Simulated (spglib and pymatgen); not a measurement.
```cif
data_P8Ru2
_chemical_formula_sum 'P8 Ru2'
_space_group_name_H-M_alt 'P21/c'
_space_group_IT_number 14
_space_group_name_Hall '-P 2ybc'
_cell_length_a 4.69305
_cell_length_b 4.68576
_cell_length_c 7.12171
_cell_angle_alpha 90.000
_cell_angle_beta 99.478
_cell_angle_gamma 90.000
loop_
_space_group_symop_operation_xyz
  'x, y, z'
  '-x, -y, -z'
  '-x, y+1/2, -z+1/2'
  'x, -y+1/2, z+1/2'
loop_
_atom_site_label
_atom_site_type_symbol
_atom_site_symmetry_multiplicity
_atom_site_Wyckoff_symbol
_atom_site_fract_x
_atom_site_fract_y
_atom_site_fract_z
_atom_site_occupancy
P1 P 4 e 0.21592 0.30919 0.24844 1
P2 P 4 e 0.37995 0.64884 0.08906 1
Ru1 Ru 2 a 0.00000 0.00000 0.00000 1
```

Q: How many optical modes are there at Γ, of which symmetry, and which show in IR and Raman spectra?

A: Point group 2/m, 10 atoms in the primitive cell, 30 modes. Γ = 6Ag + 6Bg + 9Au + 9Bu. Acoustic: Au + 2Bu. IR active: 8Au + 7Bu. Raman active: 6Ag + 6Bg. Silent: none. (Labels as in phonopy's character tables, standard setting.)

Structure: Materials Project mp-1080439, relaxed with DFT. By spglib and pymatgen, symprec 0.01 Å.
